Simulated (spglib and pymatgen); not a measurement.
Simulated powder pattern, Fe Kα, λ = 1.93735 Å (kinematic, ideal powder, no thermal factors, no anomalous dispersion; the 14 strongest lines at most, above 1 %, up to 2θ = 90°):

```json
[
 {"2θ (°)": "19.19", "I/Imax (%)": "95"},
 {"2θ (°)": "20.23", "I/Imax (%)": "59"},
 {"2θ (°)": "20.38", "I/Imax (%)": "49"},
 {"2θ (°)": "21.08", "I/Imax (%)": "65"},
 {"2θ (°)": "28.02", "I/Imax (%)": "33"},
 {"2θ (°)": "33.66", "I/Imax (%)": "100"},
 {"2θ (°)": "34.11", "I/Imax (%)": "80"},
 {"2θ (°)": "34.37", "I/Imax (%)": "53"},
 {"2θ (°)": "35.25", "I/Imax (%)": "30"},
 {"2θ (°)": "36.19", "I/Imax (%)": "79"},
 {"2θ (°)": "37.03", "I/Imax (%)": "69"},
 {"2θ (°)": "43.27", "I/Imax (%)": "31"},
 {"2θ (°)": "44.77", "I/Imax (%)": "34"},
 {"2θ (°)": "52.67", "I/Imax (%)": "33"}
]
```

Question: Which structure gives this pattern?
A. KPH2O4, P2₁/c (No. 14), a = 6.2009 Å, b = 4.5595 Å, c = 14.4859 Å, α = γ = 90.00°, β = 92.03°
B. CsNd(PO3)4, P2₁ (No. 4), a = 7.2311 Å, b = 9.3168 Å, c = 8.9133 Å, α = γ = 90.00°, β = 99.60°
C. KPH2O4, I-4 (No. 82), a = b = 9.1258 Å, c = 10.3424 Å, α = β = γ = 90.00°
D. KNd(PO3)4, P2₁ (No. 4), a = 7.2816 Å, b = 8.4510 Å, c = 8.0059 Å, α = γ = 90.00°, β = 91.94°

Answer: D, KNd(PO3)4, P2₁ (No. 4), a = 7.2816 Å, b = 8.4510 Å, c = 8.0059 Å, α = γ = 90.00°, β = 91.94°

Other candidates: CsNd(PO3)4, DFT-relaxed, Materials Project mp-17605; KPH2O4, DFT-relaxed, Materials Project mp-695799; KPH2O4, DFT-relaxed, Materials Project mp-24262.

The structure is the DFT-relaxed one (GGA, GGA+U or r2SCAN) of Materials Project entry mp-6433. (spglib and pymatgen; tolerance 0.01 Å.)
